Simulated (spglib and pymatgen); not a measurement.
Consider the following.

```yaml
crystal:
  lattice:
    - [4.36153, 0.00000, 0.00000]
    - [-2.18077, 3.77720, 0.00000]
    - [0.00000, 0.00000, 7.83037]
  atoms:
    - { symbol: Nd, position: [0.00000, 0.00000, 0.50000] }
    - { symbol: Nd, position: [0.00000, 0.00000, 0.00000] }
    - { symbol: As, position: [0.66667, 0.33333, 0.25000] }
    - { symbol: As, position: [0.33333, 0.66667, 0.75000] }
    - { symbol: Pd, position: [0.33333, 0.66667, 0.25000] }
    - { symbol: Pd, position: [0.66667, 0.33333, 0.75000] }
```

Determine the space group and list the independent atoms.

Hexagonal, point group 6/mmm, Pearson symbol hP6; the primitive cell holds 6 atoms. Sites, in one of the equivalent choices of origin:

Space group P6₃/mmc (No. 194); a = b = 4.362 Å, c = 7.830 Å, α = β = 90.00°, γ = 120.00°

| atom | site | symmetry | x | y | z |
|---|---|---|---|---|---|
| Nd | 2a | -3m. | 0.0000 | 0.0000 | 0.0000 |
| As | 2d | -6m2 | 0.6667 | 0.3333 | 0.2500 |
| Pd | 2c | -6m2 | 0.3333 | 0.6667 | 0.2500 |

The structure is the DFT-relaxed one (GGA, GGA+U or r2SCAN) of Materials Project entry mp-8949. (spglib and pymatgen; tolerance 0.01 Å.)
